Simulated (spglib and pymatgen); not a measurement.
## Ca$_{3}$Tl in P6₃/mmc

```cif
data_Ca6Tl2
_chemical_formula_sum 'Ca6 Tl2'
_space_group_name_H-M_alt 'P63/mmc'
_space_group_IT_number 194
_space_group_name_Hall '-P 6c 2c'
_cell_length_a 7.37584
_cell_length_b 7.37584
_cell_length_c 5.56870
_cell_angle_alpha 90.000
_cell_angle_beta 90.000
_cell_angle_gamma 120.000
loop_
_atom_site_label
_atom_site_type_symbol
_atom_site_symmetry_multiplicity
_atom_site_Wyckoff_symbol
_atom_site_fract_x
_atom_site_fract_y
_atom_site_fract_z
_atom_site_occupancy
Ca1 Ca 6 h 0.17632 0.35264 0.25000 1
Tl1 Tl 2 d 0.66667 0.33333 0.25000 1
```

Q: How many optical modes are there at Γ, of which symmetry, and which show in IR and Raman spectra?

A: Point group 6/mmm, 8 atoms in the primitive cell, 24 modes. Γ = A1g + A2g + 2B1g + E1g + 3E2g + 2A2u + B1u + B2u + 3E1u + E2u. Acoustic: A2u + E1u. IR active: A2u + 2E1u. Raman active: A1g + E1g + 3E2g. Silent: A2g + 2B1g + B1u + B2u + E2u. (Labels as in phonopy's character tables, standard setting.)

Q: State what symmetry allows for the dielectric, piezoelectric and elastic tensors.

A: 
```
Property                                                                               Result
------------------------  -------------------------------------------------------------------
Point group                                                                             6/mmm
Centre of inversion                                                                       yes
Chiral (Sohncke) group                                                                     no
Spontaneous polarisation                                                            forbidden
Dielectric tensor                                       2 independent; non-zero ε11, ε22, ε33
Piezoelectric tensor                                                                 all zero
Elastic tensor            5 independent; non-zero C11, C12, C13, C22, C23, C33, C44, C55, C66
```

(Cartesian frame: a along x, b in the xy plane; Voigt indices.)

Structure: Materials Project mp-984744, relaxed with DFT. Analysis: spglib and pymatgen, 0.01 Å.
